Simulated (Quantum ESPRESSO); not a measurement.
K2NaAlCl6, space group I4/mmm (No. 139):

```
AlK2NaCl6
1.0
    0.00000     5.13647     4.98390
    5.13647     0.00000     4.98390
    5.13647     5.13647     0.00000
K Na Al Cl
2 1 1 6
Cartesian
  7.70470   7.70470   7.47585
  2.56823   2.56823   2.49195
  5.13647   5.13647   4.98390
  0.00000   0.00000   0.00000
  2.35515   5.13647   4.98390
  7.91778   5.13647   4.98390
  5.13647   2.35515   4.98390
  5.13647   7.91778   4.98390
  5.13647   5.13647   2.31584
  5.13647   5.13647   7.65195
```
The cell was made here from a computed Materials Project entry: strained by -2 % along the cube axis and by +1 % across it, atoms relaxed (PBE without dispersion, pw.x of a modified build of Quantum ESPRESSO, symmetry kept). The parent is K2NaAlCl6 in Fm-3m; whether this form has been observed was not checked. Stability against distortions was not tested.

```tsv
site	Wyckoff letter	site symmetry
K	d	-4m2
Na	b	4/mmm
Al	a	4/mmm
Cl1	h	m2m
Cl2	e	4mm
```

Cores are frozen. Against all-electron runs on small test molecules, this scheme's |Vzz| missed by −7 % on Al, −3 to −9 % on Cl. Na had no test against all-electron runs.

Task: Where does symmetry force the field gradient to vanish or to be axial, and what does the PAW reconstruction of the field gradient on a scalar-relativistic PBE ground state (Quantum ESPRESSO, JTH datasets) give?

Result: 
| site | by symmetry | Vzz (a.u.) | η_Q |
|---|---|---|---|
| K | axial, η = 0 (an axis of order 3 or more) | under 0.02 | – |
| Na | axial, η = 0 (an axis of order 3 or more) | -0.035 | 0.00 |
| Al | axial, η = 0 (an axis of order 3 or more) | -0.048 | 0.00 |
| Cl1 | η is free | 1.128 | 0.05 |
| Cl2 | axial, η = 0 (an axis of order 3 or more) | 1.161 | 0.00 |
